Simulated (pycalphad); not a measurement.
An equivalent pycalphad script:

```python
from pycalphad import Database, equilibrium, calculate, variables as v
import numpy as np
db = Database('COST507.tdb')
comps = ['AL', 'CU', 'LI', 'MG', 'VA']
phases = ['AL12MG17', 'AL2LI3', 'AL4LI9', 'ALCULI_R', 'ALCULI_T1', 'ALCULI_T2', 'ALCULI_TB', 'ALCU_DELTA', 'ALCU_EPSILON', 'ALCU_ETA', 'ALCU_PRIME', 'ALCU_THETA', 'ALCU_ZETA', 'ALLI', 'ALLIMG_TAU', 'ALMG_BETA', 'ALMG_EPS', 'ALMG_GAMMA', 'BCC_A2', 'CUMG2', 'FCC_A1', 'GAMMA_D83', 'GAMMA_H', 'HCP_A3', 'LAVES_C15', 'LAVES_C36', 'LIQUID', 'QPHASE', 'SPHASE', 'TAU', 'VPHASE']
eq = equilibrium(db, comps, phases, {v.X('CU'): 0.0079, v.X('LI'): 0.0886, v.X('MG'): 0.0971, v.T: np.arange(1100, 349, -20), v.P: 101325, v.N: 1}, output=['HM', 'SM'])
```

Source of the numbers: pycalphad with the COST 507 light-alloy database (1999); pressure 1 atm. These are 1990s assessments: newer ones move some temperatures and phases. Not assessed as a whole: an extrapolation from subsystems, which can miss ternary compounds. Amounts are mole fractions of atoms. Diffusion is slow at the low end, where real alloys seldom reach equilibrium.

Results at three of the temperatures:

```
T = 1060.00 K, P = 101325 Pa, N = 1 mol of atoms
G = -55264 J/mol, H = 28927 J/mol, S = 79.42 J/(mol K)  (SER reference)
chemical potentials (J/mol): Al -49001, Cu -130477, Li -84509, Mg -74472
phase             fraction      x(Al)      x(Cu)      x(Li)      x(Mg)
LIQUID              1.0000     0.8064     0.0079     0.0886     0.0971
```

```
T = 880.00 K, P = 101325 Pa, N = 1 mol of atoms
G = -41481 J/mol, H = 23246 J/mol, S = 73.55 J/(mol K)  (SER reference)
chemical potentials (J/mol): Al -35570, Cu -109074, Li -70473, Mg -58613
phase             fraction      x(Al)      x(Cu)      x(Li)      x(Mg)
LIQUID              1.0000     0.8064     0.0079     0.0886     0.0971
```

```
T = 380.00 K, P = 101325 Pa, N = 1 mol of atoms
G = -15526 J/mol, H = -2379 J/mol, S = 34.60 J/(mol K)  (SER reference)
chemical potentials (J/mol): Al -11082, Cu -87272, Li -46638, Mg -18212
phase             fraction      x(Al)      x(Cu)      x(Li)      x(Mg)
FCC_A1              0.6004     0.9771   6.01e-09     0.0076     0.0153
TAU                 0.1972     0.5647     0.0401       none     0.3953
ALLI                0.1768     0.5246       none     0.4754   4.41e-05
ALMG_BETA           0.0256     0.6114       none       none     0.3886
```

Changes of the phase set, refined by bisection:

| T (K) | phases above | phases below |
|---|---|---|
| 869.2 | LIQUID | FCC_A1 + LIQUID |
| 746.8 | FCC_A1 + LIQUID | ALCULI_T2 + FCC_A1 + LIQUID |
| 711.1 | ALCULI_T2 + FCC_A1 + LIQUID | ALCULI_T2 + FCC_A1 |
| 698.3 | ALCULI_T2 + FCC_A1 | ALCULI_T2 + ALLI + FCC_A1 |
| 697.9 | ALCULI_T2 + ALLI + FCC_A1 | ALCULI_T2 + ALLI + FCC_A1 + TAU |
| 628.9 | ALCULI_T2 + ALLI + FCC_A1 + TAU | ALLI + FCC_A1 + TAU |
| 462.5 | ALLI + FCC_A1 + TAU | ALLI + ALMG_BETA + FCC_A1 + TAU |

Database names, with the compositions (at.%) that they take in these runs: ALCULI_T2: Al 57 Li 32 Cu 11; TAU: Al 53-57 Mg 40 Cu 4-7; ALLI: Al 52 Li 47; ALMG_BETA: Al 61 Mg 39. FCC_A1 is fcc. An entry "none" or "no" means that the model of the phase leaves that element out.
